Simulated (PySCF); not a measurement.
Gas-phase reaction: 2 vinylsilane ⇌ H3SiCCH + (CH3)2SiH2

Method: PySCF energies plus ideal-gas RRHO corrections (1 bar). † marks an energy on the PBE0/def2-TZVP geometry and frequencies; other levels use their own. MP2 freezes the core. 6-31G* has spherical d functions here. All species are closed-shell singlets. MP2 isn't extrapolated to the basis-set limit; its ΔH°(298 K) is -41.7 kJ in def2-SVP and -54.4 kJ in def2-TZVPP. The harmonic model lacks anharmonicity and excited electronic states, which grow with temperature; levels with a mode under 35 cm⁻¹ are left out. Internal rotation in vinylsilane, (CH3)2SiH2 is treated as a harmonic vibration of one conformer, which makes the entropy rough.

ΔH° and ΔS° at 298 K: BLYP/def2-TZVP† -28 kJ, -7 J/K; HF/6-31G* -25 kJ, -7 J/K; MP2/def2-SVP† -42 kJ, -7 J/K; PBE/def2-SVP -17 kJ, -8 J/K; PBE0/def2-SVP† -21 kJ, -7 J/K; PBE0/def2-TZVP -31 kJ, -7 J/K.

### Question
With the heat capacities included, give log10 K (1 bar) at 600, 1200, 1600, 1800, 2000 K from BLYP/def2-TZVP†, HF/6-31G*, MP2/def2-SVP†, PBE/def2-SVP, PBE0/def2-SVP†, PBE0/def2-TZVP.

### Answer
```json
[
 {"T (K)": "600", "BLYP/def2-TZVP†": "2.1", "HF/6-31G*": "1.9", "MP2/def2-SVP†": "3.3", "PBE/def2-SVP": "1.1", "PBE0/def2-SVP†": "1.5", "PBE0/def2-TZVP": "2.4"},
 {"T (K)": "1200", "BLYP/def2-TZVP†": "1.0", "HF/6-31G*": "1.0", "MP2/def2-SVP†": "1.6", "PBE/def2-SVP": "0.5", "PBE0/def2-SVP†": "0.7", "PBE0/def2-TZVP": "1.2"},
 {"T (K)": "1600", "BLYP/def2-TZVP†": "0.8", "HF/6-31G*": "0.7", "MP2/def2-SVP†": "1.2", "PBE/def2-SVP": "0.3", "PBE0/def2-SVP†": "0.5", "PBE0/def2-TZVP": "0.9"},
 {"T (K)": "1800", "BLYP/def2-TZVP†": "0.7", "HF/6-31G*": "0.6", "MP2/def2-SVP†": "1.1", "PBE/def2-SVP": "0.2", "PBE0/def2-SVP†": "0.5", "PBE0/def2-TZVP": "0.7"},
 {"T (K)": "2000", "BLYP/def2-TZVP†": "0.6", "HF/6-31G*": "0.6", "MP2/def2-SVP†": "0.9", "PBE/def2-SVP": "0.2", "PBE0/def2-SVP†": "0.4", "PBE0/def2-TZVP": "0.7"}
]
```
